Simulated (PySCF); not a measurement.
Mg₄, SMILES [Mg]12[Mg]3[Mg]1[Mg]23 (connectivity only; charge and spin as stated), neutral, multiplicity 1. Geometry: PBE0-D3(BJ)/def2-TZVP.

These are PBE0-D3(BJ)/def2-TZVP run with PySCF values and carry that method's errors.

Harmonic wavenumbers (cm⁻¹): 150, 150, 174, 174, 174, 193. Rotational constants (GHz): 2.187, 2.187, 2.187; symmetry number 12.

### Question
Work out the zero-point energy and the ideal-gas rigid-rotor harmonic-oscillator thermochemistry at 298.15 K and 1 atm.

### Answer
ZPE = ½ Σ hcν = ½ × 1012 cm⁻¹ = 6.05 kJ/mol. H − E(el) = 25.61 kJ/mol. Entropy in J/(mol K): translation 165.83, rotation 95.74, vibration 61.72, total 323.29. G − E(el) = -70.78 kJ/mol. Cp = 80.46 J/(mol K). Modes under 150 cm⁻¹ make the vibrational entropy uncertain.
